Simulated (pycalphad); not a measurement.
All values are pycalphad results on the COST 507 light-alloy database (1999) (1 atm), not direct measurements. The data set is of 1999 and partly superseded. Diffusion is slow at the low end, where real alloys seldom reach equilibrium.

Molar enthalpy of Ti-0.31Ta (at.%) in equilibrium (SER reference):

```tsv
T (K)	H (kJ/mol)	phases
2850	112.07	LIQUID
2730	106.51	LIQUID
2610	100.96	LIQUID
2490	95.41	LIQUID
2370	89.86	LIQUID
2250	84.31	LIQUID
2130	78.75	LIQUID
2010	73.20	LIQUID
1970	71.35	LIQUID
1930	55.42	BCC_A2
1890	53.92	BCC_A2
1770	49.59	BCC_A2
1650	45.46	BCC_A2
1530	41.51	BCC_A2
1410	37.72	BCC_A2
1290	34.06	BCC_A2
1170	30.49	BCC_A2
1050	22.36	HCP_A3
930	18.43	HCP_A3
810	14.64	HCP_A3
690	10.97	HCP_A3
570	7.45	HCP_A3
```

Cooling from 1970 K to 1930 K, across the freezing range, releases 15.9 kJ/mol, or 330 J/g. The slope is 46 J/(mol K) in the liquid and 37 J/(mol K) just below the solidus, where it includes any heat of precipitation. Liquidus 1945 K, solidus 1944 K. Changes were sought between steps of 40 K, so a narrower field can be missed.

BCC_A2 is bcc; HCP_A3 is hcp.
